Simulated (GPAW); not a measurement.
# 1 ML Fe on Au(111), fcc site, 3 substrate layers: which magnetic order is lowest, part 2 of 2

Aim: find out whether 1 ML Fe on Au(111), fcc site, 3 substrate layers carries moments, and which collinear order costs least.

GPAW 26.7.0; PBE; plane waves with GPAW's PAW setups, scalar-relativistic.

So far. Step 2 (Run 1 (ferro +)): After 23 cycles the largest moment stands at 2.99 μB.

## (3) Run 2 (antiferro q=(0,1/2,0) +-)

Another pattern of signs weighs the neighbour shells otherwise.

The cell is doubled to 8 atoms to hold this order. Its mesh is chosen so that both cells sample the same points.

Input file order2.py:

```python
import json
import numpy as np
from ase import Atoms
from ase.parallel import paropen, parprint
from gpaw import GPAW

atoms = Atoms(['Au', 'Au', 'Au', 'Au', 'Au', 'Au', 'Fe', 'Fe'],
    cell=[[2.877925, 0.0, 0.0],
         [-2.877924, 4.984712, 0.0],
         [0.0, 0.0, 20.826502]],
    scaled_positions=[[0.0, 0.0, 0.33611],
         [0.0, 0.5, 0.33611],
         [0.666667, 0.1666665, 0.448938],
         [0.666667, 0.6666665, 0.448938],
         [0.333333, 0.3333335, 0.561766],
         [0.333333, 0.8333335, 0.561766],
         [0.0, 0.0, 0.66389],
         [0.0, 0.5, 0.66389]],
    pbc=True,
    magmoms=[0.0, 0.0, 0.0, 0.0, 0.0, 0.0, 2.8, -2.8])
atoms.calc = GPAW(mode={'name': 'pw', 'ecut': 500},
    xc='PBE',
    kpts={'size': (14, 7, 1), 'gamma': True},
    occupations={'name': 'fermi-dirac', 'width': 0.05},
    convergence={'density': 1e-05, 'energy': 1e-05},
    maxiter=250,
    symmetry={'tolerance': 1e-4},
    txt='order2.txt')
e = atoms.get_potential_energy(force_consistent=True)
res = {'free_energy': e, 'energy_sigma0': atoms.get_potential_energy(), 'fermi_energy': atoms.calc.get_fermi_level()}
res['moments'] = atoms.get_magnetic_moments().tolist()
res['total'] = atoms.get_magnetic_moment()
parprint('site moments (muB):', np.round(res['moments'], 3))
parprint(f"total moment: {res['total']:.3f} muB")
parprint(f'free energy: {e:.6f} eV')
atoms.calc.write('order2.gpw')
with paropen('results.json', 'w') as f:
    json.dump(res, f)
```

Run with:

```
$ OMP_NUM_THREADS=1 mpirun -n 4 gpaw python order2.py > order2.log
```

Numbers of over 12 decimals in the logs are rounded to 6 here.

Log:

```text
site moments (muB): [ 1.00e-03 -1.00e-03  7.00e-03 -7.00e-03 -1.90e-02  1.90e-02  2.93e+00
 -2.93e+00]
total moment: -0.000 muB
free energy: -33.100368 eV

--- order2.txt ---
Input parameters:
  mode=PW(ecut=500),
  convergence={'density': 1e-05, 'energy': 1e-05},
  kpts=MonkhorstPack(size=(14, 7, 1), gamma=True),
  maxiter=250,
  occupations=Occupations(name='fermi-dirac', width=0.05),
  symmetry=Symmetry(tolerance=0.0001),
  xc=XC(name='PBE')

Diagonalizing LCAO Hamiltonian
Converting LCAO to pw mode

         Fe
          AFe

            Au

             Au
               Au

         Au
           Au

Atoms  # Å, Bohr magnetons
|   | symbol |         x |        y |         z |    initial magnetic moments |
|---|--------|-----------|----------|-----------|-----------------------------|
| 0 |     Au |  0.000000 | 0.000000 |  6.999996 | ( 0.0000,  0.0000,  0.0000) |
| 1 |     Au | -1.438962 | 2.492356 |  6.999996 | ( 0.0000,  0.0000,  0.0000) |
| 2 |     Au |  1.438964 | 0.830785 |  9.349808 | ( 0.0000,  0.0000,  0.0000) |
| 3 |     Au |  0.000002 | 3.323141 |  9.349808 | ( 0.0000,  0.0000,  0.0000) |
| 4 |     Au | -0.000001 | 1.661571 | 11.699621 | ( 0.0000,  0.0000,  0.0000) |
| 5 |     Au | -1.438963 | 4.153927 | 11.699621 | ( 0.0000,  0.0000,  0.0000) |
| 6 |     Fe |  0.000000 | 0.000000 | 13.826506 | ( 0.0000,  0.0000,  2.8000) |
| 7 |     Fe | -1.438962 | 2.492356 | 13.826506 | ( 0.0000,  0.0000, -2.8000) |

Unit cell  # Å
| periodic |         x |        y |         z |   lengths |     angles |
|----------|-----------|----------|-----------|-----------|------------|
|      yes |  2.877925 | 0.000000 |  0.000000 |  2.877925 |  90.000000 |
|      yes | -2.877924 | 4.984712 |  0.000000 |  5.755849 |  90.000000 |
|      yes |  0.000000 | 0.000000 | 20.826502 | 20.826502 | 119.999993 |

Number of symmetries: 1

BZ-sampling:
  Number of BZ points: 98
  Number of IBZ points: 50

  Monkhorst-Pack size: [14, 7, 1]
  Monkhorst-Pack shift: [0.035714, 0.0, 0.0]

Plane wave coefficients: 7648
Cutoff: 500.0 eV

Spin-components: 2 (collinear spins)
Bands:           54
Projectors:      48
Spin-degeneracy: 1
Datatype:        complex128

Parallelization:
  kpt:    4
  domain: 1
  band:   1

Density:
  Valence electrons: 82.0
  Components: 2
  Grid points: [ 15  30 108]
  Charge: 0.0  # |e|

Potential:
  Grid points: [ 15  30 108]

[... setups left out ...]
Reference energy: -3168828.535856  # eV

eigensolver:
  PPCG
  Converge bands: occupied
  niter=2

density mixing:
  MSR1-Mixer
  Pratt-step length: 0.05
  Maximum mixing coefficient: 0.75
  Old densities: 10
  SVD Regularization: 0.005
  Good broyden scale: 1.0
  Trust region scale: 1.0
  Backstep threshold: 4.0
  History deletion threshold: 6.0
  Fourier metric: weight=20.0, sigma=0.015

occupation numbers:
  Fermi-Dirac:
    width: 0.0500  # eV

poisson solver:
  ecut: 4000.0  # eV

xc functional:
  name: PBE with 2 nearest neighbor stencil

convergence criteria:
- Maximum integral of absolute [dens]ity change: 1e-05 electrons / valence electron
- Maximum [total energy] change in last 3 cyles: 1e-05 eV / valence electron
- Maximum integral of absolute [eigenst]ate change: 4e-08 eV^2 / valence electron
maximum number of iterations: 250

SCF iterations
|iter     |      energy | eigst |  dens |  magmom |
|---------|-------------|-------|-------|---------|
|iter:   1|       0s |  -48.522180 | -0.00 |       |  +0.0000|
|iter:   2|      19s |  -80.367917 | +0.41 | -0.58 |  +0.0000|
|iter:   3|      38s |  -35.121168 | -0.41 | -0.52 |  +0.0000|
|iter:   4|      57s |  -34.437757 | -1.59 | -1.04 |  +0.0000|
|iter:   5|      76s |  -33.799456 | -1.80 | -1.08 |  -0.0000|
|iter:   6|      95s |  -33.234142 | -2.01 | -1.22 |  -0.0000|
|iter:   7|     114s |  -33.009769 | -2.04 | -1.32 |  +0.0000|
|iter:   8|     133s |  -32.991060 | -2.56 | -1.52 |  -0.0000|
|iter:   9|     152s |  -33.001413 | -3.09 | -1.70 |  +0.0000|
|iter:  10|     171s |  -33.032897 | -3.13 | -1.81 |  -0.0000|
[... 12 iterations left out ...]
|iter:  23|     417s |  -33.071041c| -5.93 | -3.77 |  -0.0000|
|iter:  24|     435s |  -33.071043c| -6.44 | -3.75 |  +0.0000|
|iter:  25|     454s |  -33.071036c| -6.85 | -4.26 |  +0.0000|
|iter:  26|     473s |  -33.071030c| -7.34 | -4.56 |  -0.0000|
|iter:  27|     492s |  -33.071031c| -7.77c| -4.57 |  -0.0000|
|iter:  28|     501s |  -33.071029c| -7.50c| -4.78 |  +0.0000|
|iter:  29|     510s |  -33.071029c| -7.46c| -4.95 |  +0.0000|
|iter:  30|     518s |  -33.071029c| -7.75c| -4.92 |  -0.0000|
|iter:  31|     527s |  -33.071028c| -7.93c| -4.91 |  +0.0000|
|iter:  32|     536s |  -33.071028c| -8.17c| -5.16c|  -0.0000|

Converged in 32 steps
Energy contributions relative to reference atoms: (reference = -3168828.535856)

Energy contributions:
  Kinetic:         -21.380846
  Coulomb:          15.724590
  Zero:              0.964285
  External:          0.000000
  Xc:              -28.349717
  Entropy:          -0.058680
  Spinorbit:         0.000000
  ----------------------------
  Free energy:     -33.100368
  Extrapolated:    -33.071028

dipole moment: (-16.843380, -29.115412, 0.093966)  # |e|*Ang

Total magnetic moment: (0.000000, 0.000000, -0.000009)

Local magnetic moments
|        x |        y |         z |
|----------|----------|-----------|
| 0.000000 | 0.000000 |  0.001296 |  # Au   0
| 0.000000 | 0.000000 | -0.001296 |  # Au   1
| 0.000000 | 0.000000 |  0.006684 |  # Au   2
| 0.000000 | 0.000000 | -0.006684 |  # Au   3
| 0.000000 | 0.000000 | -0.019031 |  # Au   4
| 0.000000 | 0.000000 |  0.019031 |  # Au   5
| 0.000000 | 0.000000 |  2.930021 |  # Fe   6
| 0.000000 | 0.000000 | -2.930028 |  # Fe   7

Fermi level: 1.557
Eigenvalues  # (at kpt = [0.000, 0.000, 0.000])
| band index |      eig [eV] | occ [0-1] |      eig [eV] | occ [0-1] |
|------------|---------------|-----------|---------------|-----------|
|          0 |        -7.932 |     1.000 |        -7.932 |     1.000 |
|        ... |               |           |               |           |
|         34 |        -0.544 |     1.000 |        -0.544 |     1.000 |
|         35 |        -0.358 |     1.000 |        -0.358 |     1.000 |
|         36 |        -0.245 |     1.000 |        -0.245 |     1.000 |
|         37 |         0.017 |     1.000 |         0.017 |     1.000 |
|         38 |         0.219 |     1.000 |         0.219 |     1.000 |
|         39 |         0.776 |     1.000 |         0.776 |     1.000 |
|         40 |         1.133 |     1.000 |         1.133 |     1.000 |
|         41 |         1.524 |     0.661 |         1.524 |     0.660 |
|         42 |         1.692 |     0.062 |         1.692 |     0.062 |
|         43 |         2.018 |     0.000 |         2.018 |     0.000 |
|         44 |         2.298 |     0.000 |         2.298 |     0.000 |
|         45 |         2.423 |     0.000 |         2.423 |     0.000 |
|         46 |         2.446 |     0.000 |         2.446 |     0.000 |
|         47 |         2.883 |     0.000 |         2.883 |     0.000 |
|         48 |         3.091 |     0.000 |         3.091 |     0.000 |
|         49 |         5.257 |     0.000 |         5.257 |     0.000 |
|        ... |               |           |               |           |
|         53 |         6.550 |     0.000 |         6.550 |     0.000 |

No gap
No difference between direct/indirect transitions
```

Run time: 9.4 min. Hardware: 4 MPI ranks of Arm Neoverse V1, shared host; peak memory 1.9 GiB.

Spin moment in the augmentation sphere by atom:

```csv
atom,spin moment in the augmentation sphere (μB)
Au1,0.00
Au2,0.00
Au3,0.01
Au4,-0.01
Au5,-0.02
Au6,0.02
Fe7,2.93
Fe8,-2.93
```

This step gave:

```
magnetization : 0 μB
final state   : antiferromagnetic
```

It lies 152 meV a seeded atom over the first start, and its largest moment is 2.93 μB against 2.99 μB.

## (4) Run 3 (no spin polarisation)

This run holds no moments, which gives a state to set the others against.

Input file nospin.py:

```python
import json
import numpy as np
from ase import Atoms
from ase.parallel import paropen, parprint
from gpaw import GPAW

atoms = Atoms(['Au', 'Au', 'Au', 'Fe'],
    cell=[[2.877925, 0.0, 0.0],
         [-1.438962, 2.492356, 0.0],
         [0.0, 0.0, 20.826502]],
    scaled_positions=[[0.0, 0.0, 0.33611],
         [0.666667, 0.333333, 0.448938],
         [0.333333, 0.666667, 0.561766],
         [0.0, 0.0, 0.66389]],
    pbc=True)
atoms.calc = GPAW(mode={'name': 'pw', 'ecut': 500},
    xc='PBE',
    kpts={'size': (14, 14, 1), 'gamma': True},
    occupations={'name': 'fermi-dirac', 'width': 0.05},
    convergence={'density': 1e-05, 'energy': 1e-05},
    maxiter=250,
    symmetry={'tolerance': 1e-4},
    txt='nospin.txt')
e = atoms.get_potential_energy(force_consistent=True)
res = {'free_energy': e, 'energy_sigma0': atoms.get_potential_energy(), 'fermi_energy': atoms.calc.get_fermi_level()}
parprint(f'free energy: {e:.6f} eV')
atoms.calc.write('nospin.gpw')
with paropen('results.json', 'w') as f:
    json.dump(res, f)
```

Run with:

```
$ OMP_NUM_THREADS=1 mpirun -n 4 gpaw python nospin.py > nospin.log
```

Log:

```text
free energy: -15.563745 eV

--- nospin.txt ---
Input parameters:
  mode=PW(ecut=500),
  convergence={'density': 1e-05, 'energy': 1e-05},
  kpts=MonkhorstPack(size=(14, 14, 1), gamma=True),
  maxiter=250,
  occupations=Occupations(name='fermi-dirac', width=0.05),
  symmetry=Symmetry(tolerance=0.0001),
  xc=XC(name='PBE')

Diagonalizing LCAO Hamiltonian
Converting LCAO to pw mode

       Fe

        Au

           Au

[...]
|          0 |        -8.087 |     2.000 |
|        ... |               |           |
|         14 |        -1.593 |     2.000 |
|         15 |        -1.593 |     2.000 |
|         16 |        -0.900 |     2.000 |
|         17 |        -0.900 |     2.000 |
[...]
|         25 |         6.005 |     0.000 |
|         26 |         6.038 |     0.000 |
|         27 |         7.670 |     0.000 |
|         28 |         7.917 |     0.000 |

No gap
No difference between direct/indirect transitions

[key lines of the parts left out:]
Free energy:     -15.563745
Converged in 19 steps
dipole moment: (-8.419386, -14.549159, 0.002978)  # |e|*Ang
Fermi level: 1.290
```

It took 22 s on 4 MPI ranks; peak memory 0.81 GiB.

This step gave:

* final state: non-magnetic (no spin polarisation)

It lies 1138 meV a seeded atom over the first start.

## (5) The states side by side

These are free energies at a smearing of 0.05 eV, so its entropy term is in the differences. They are divided by the number of seeded atoms, so that cells of unlike size compare. Wavevectors q in the names are fractions of the reciprocal vectors of the first run's cell.

Orders:

```csv
start,final state,typed order kept,energy over the lowest (meV a seeded atom),largest site moment (μB),net moment (μB a primitive cell),mesh matched,CPU time (s)
ferro +,ferromagnetic,yes,0,2.994,3.122,yes,221.2
"antiferro q=(0,1/2,0) +-",antiferromagnetic,yes,151.9,2.93,0,yes,2255
no spin polarisation,non-magnetic,-,1138,0,0,yes,89.14
```

## (6) Results

```yaml
lowest_state_found: ferromagnetic (typed ferro +)
largest_site_moment: 2.99 μB
next_state: antiferromagnetic, 152 meV a seeded atom higher
energy_gained_by_spin_polarisation: 1138 meV a seeded atom
```

**Reading.** The lowest state found is ferromagnetic, reached from the start ferro +, with moments up to 2.99 μB. The next state costs 152 meV a seeded atom. This is the lowest of 3 finished starts, no proof of the ground state.

[Logs and program files are shortened in this print: banners, set-up blocks, solver, clock and traceback lines can be left out without a mark of their own.]

[Logs are printed without paths, hosts, clocks, repeated set-up lines and the standing remarks that a program may print on its own settings, such as how far it seeks lower states.]

[Hosts, paths, dates, database ids (printed as entryN), source tags and the programs' standing remarks are cut or masked in the printed files.]

[Where a cell is said to come from a database of computed structures, the database is the Materials Project.]
